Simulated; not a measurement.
Worked example: self-consistent single point of TiC (I4mm, 2 atoms in the cell) in the unnamed code

Level of theory: PBE, PAW files (plane waves; the unnamed code).

Input:

Input for the unnamed code:
```yaml
# TiC
crystal:
  lattice:
    - [0.000000, 2.158505, 2.158505]
    - [2.158505, 0.000000, 2.158505]
    - [2.158505, 2.158505, 0.000000]
  atoms:
    - { symbol: Ti, position: [0.011582, 0.011582, -0.011582] }
    - { symbol: C, position: [0.500000, 0.500000, 0.500000] }
basis:
  ecutwfc: 420.0 eV
kpoints:
  mp_grid: { grid: [13, 13, 13] }
hamiltonian:
  xc: pbe
  pseudopotentials: { paw: { folder: ./paw }, kind: paw }
scf:
  occupations: { method: fermi_dirac, width: 0.1 eV }
output:
  forces: true
  eigenvalues: true
  stress: true
```

Log, with long lists cut:

```
WARN dft: RAYON_NUM_THREADS=1 ignored (pool sized by the plan → 1); use --threads N
Pseudopotentials: kind: paw
Pseudopotential: Ti, paw, valence charge 12
Pseudopotential: C, paw, valence charge 4
Crystal: 2 atoms, lattice volume = 20.114 Å³
Basis set: ecut = 420 eV, 411 PW (Γ), exchange–correlation on 48×48×48 points (8 copies of the dense FFT grid, shifted against one another)
Bands: 12, of which v1, the nominal top of the filled ones, is band 8 counted from 1 (7 counted from 0)
Symmetry: 8 space group operations
Space group: I4mm (ITA 107), of the structure as read, at distance tolerance 2.7e-5 Å
k-points: 196 of 2197 (time reversal used)
Initial density: superposition of atomic densities (chi_scale 0.1, normalization cell, long waves kept (reshape's long-wave potential 0.00 eV rms))
Initial wavefunctions: pseudopotential atomic-orbital guess
Eigensolver: davidson
Functional: x = pbe(κ = 0.804, μ = 0.2195149727645171), c = pbe(β = 0.06672455060314922)
SCF iter   1: F=—  HF=-2753.334948 eV  |F-HF|=—  |Δ(HF+E_count)|=         —  Δρ=1.44e-1  dr2=5.46e0  ethr=3.10e-3  ⟨swp⟩=4.3  Hψ=11481  notcnv=0
all-band conjugate gradients solve this SCF's bands
preconditioner: auto → none
SCF iter   2: F=—  HF=-2752.792220 eV  |F-HF|=—  |Δ(HF+E_count)|=   5.43e-1  Δρ=1.01e-1  dr2=2.72e0  ethr=3.10e-3  ⟨swp⟩=2.0  Hψ=4674  notcnv=0
SCF iter   3: F=—  HF=-2752.269263 eV  |F-HF|=—  |Δ(HF+E_count)|=   5.23e-1  Δρ=1.01e-2  dr2=1.27e-2  ethr=3.10e-3  ⟨swp⟩=2.9  Hψ=5144  notcnv=0
SCF iter   4: F=—  HF=-2752.264882 eV  |F-HF|=—  |Δ(HF+E_count)|=   4.38e-3  Δρ=1.54e-3  dr2=1.24e-4  ethr=7.93e-5  ⟨swp⟩=2.4  Hψ=5527  notcnv=0
SCF iter   5: F=—  HF=-2752.265312 eV  |F-HF|=—  |Δ(HF+E_count)|=   4.30e-4  Δρ=3.89e-4  dr2=1.96e-5  ethr=7.78e-7  ⟨swp⟩=2.0  Hψ=3173  notcnv=0
SCF iter   6: F=—  HF=-2752.265313 eV  |F-HF|=—  |Δ(HF+E_count)|=   7.67e-7  Δρ=4.72e-5  dr2=3.07e-7  ethr=1.23e-7  ⟨swp⟩=2.0  Hψ=3728  notcnv=0
SCF iter   7: F=-2752.265313 eV  HF=-2752.265313 eV  |F-HF|=1.43e-8  |Δ(HF+E_count)|=   1.01e-7  Δρ=1.28e-5  dr2=2.53e-8  ethr=6.25e-10  ⟨swp⟩=5.3  Hψ=10342  notcnv=0
SCF 1 converged in 7 iterations: F = -2752.265313 eV  dr2 = 2.53e-8
SCF converged after 7 iterations
Free energy (F): -2752.265313 eV
Harris-Foulkes:  -2752.265313 eV  (|F-HF|=1.43e-8)
Internal energy: -2752.255501 eV  (E = F + TS)
E sigma→0 (E₀):  -2752.260407 eV
Entropy (-TS):   -0.009811 eV (-4.906 meV/atom)
Fermi energy:    14.804199 eV
--- Per-component energies (eV) ---
  E_band       = -109.204146
  E_kinetic    = 367.029246
  E_local      = -823.669734  (includes V_loc(G=0)·N_el)
  E_nonlocal   = 82.995939
  E_hartree    = 324.873278
  E_xc         = -164.825019
  E_vxc        = -205.722930  (∫ρ·V_xc dr)
  E_paw        = -1140.919091  (= ΣΔE_a)
  E_vpaw       = -179.577765  (= ΣTr[D̂ρ^β])
  E_aug_tail   = -0.000059  (compensation charges beyond the density's cutoff)
  E_ewald      = -1397.740062
  E_smearing   = -0.009811  (= −TS)
  E_closure    = 0.000000  (closes the sum)
  Σ components = -2752.265313   (vs F -2752.265313, Δ=0.00e0)
--- Forces (eV/Å), atoms counted from 1 ---
  atom   1  Ti     0.00000000     0.00000000    -0.48095647
  atom   2  C      0.00000000     0.00000000     0.48092220
  max |Σ_I F_I| component: 3.43e-5 eV/Å
--- Stress (GPa, compression-positive) ---
        2.844661       0.000000       0.000000
        0.000000       2.844661       0.000000
        0.000000       0.000000       3.575942
  P = ⅓ Tr σ = 3.0884 GPa (30.884 kbar)
  The stress holds the Pulay correction. Without it, at fixed plane waves, as pw.x and ABINIT print it: P = 2.8508 GPa
--- Band table (eV; the first three rows and the last of 196) ---
  k-point 0: bands = ["-41.7142", "-17.7495", "-17.7495", "-17.7483", "2.3590", "15.4111", "15.4111", "15.5006", "16.0829", "16.5451", "16.5889", "16.5889"]
  k-point 1: bands = ["-41.7098", "-17.7800", "-17.7524", "-17.7515", "2.4944", "14.7594", "15.0676", "15.1799", "15.8002", "15.8655", "16.8088", "17.8092"]
  k-point 2: bands = ["-41.6977", "-17.8646", "-17.7602", "-17.7594", "2.8874", "13.6302", "14.1280", "14.1889", "16.0324", "16.0482", "17.2038", "19.1281"]
  k-point 195: bands = ["-41.6117", "-18.1950", "-17.9383", "-17.9202", "4.7002", "11.3693", "12.8803", "14.4519", "14.9768", "17.9806", "18.3397", "18.4116"]
```

The run converged in 7 iterations.

The starting cell has typed, rounded lattice constants, without a prior relaxation at this level. Its lattice was rescaled by up to half a per cent. One atom was moved a little off its site on purpose. Spin polarisation is off. With a pressure of about 3 GPa the cell is away from its equilibrium volume at this level. The unnamed code's pressure includes its estimate of the finite-basis (Pulay) stress.
